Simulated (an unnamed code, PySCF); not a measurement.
Gas-phase reaction in SMILES: COB(F)F [difluoro(methoxy)borane] -> F[B]F + C[O] (the B-O bond at the site shown breaks; other sites are not compared here)
Each molecule is optimised on its own at B3LYP-D3(BJ)/def2-TZVP (unnamed code), one conformer each, not searched for the lowest. Frequencies are from the unnamed code or PySCF.

Quantity: bond dissociation energy (enthalpy at 298 K, with B3LYP-D3(BJ) rigid-rotor harmonic-oscillator terms), in eV. Correlated levels leave the core frozen unless marked. Open shells are spin-unrestricted. No spin-orbit coupling. No relativistic terms. CBS marks a two-point X^-3 extrapolation of the correlation energy; Hartree-Fock from the larger set. The bracket is a focal-point correction in the basis named.

```
level                                                     program  bond dissociation energy (eV)
-------------------------------------------------  --------------  -----------------------------
HF-D4/def2-TZVPD                                    PySCF + dftd4                           4.77
PBE/def2-TZVPD                                            unnamed                           5.60
PBE-D3(BJ)/def2-TZVPD                             unnamed + dftd3                           5.64
BLYP/def2-TZVPD                                           unnamed                           5.44
revPBE-D3(BJ)/def2-TZVPD                          unnamed + dftd3                           5.42
PBE0/6-31G*                                               unnamed                           5.85
TPSSh-D4/def2-TZVPD                                 PySCF + dftd4                           5.58
r2SCANh/def2-TZVPD                                        unnamed                           5.60
HSE06/def2-TZVPD                                          unnamed                           5.68
wB97M-V/def2-TZVPD                                        unnamed                           5.98
wB97X-V/def2-TZVPD                                        unnamed                           5.88
B2GP-PLYP/def2-TZVPD                                      unnamed                           5.90
B2PLYP/def2-TZVPD                                         unnamed                           5.82
RPA@PBE/cc-pVTZ                                           unnamed                           5.71
RPA@PBE/cc-pVQZ                                           unnamed                           5.74
MP2/6-31G                                                 unnamed                           5.68
MP2/cc-pVDZ                                               unnamed                           6.17
RI-MP2/cc-pVQZ                                            unnamed                           6.34
CCSD/cc-pwCVTZ                                            unnamed                           5.91
CCSD(T)/cc-pVDZ                                             PySCF                           5.89
RI-MP2/CBS(cc-pVTZ,cc-pVQZ)+[CCSD(T)-MP2]/cc-pVTZ         unnamed                           6.09
```
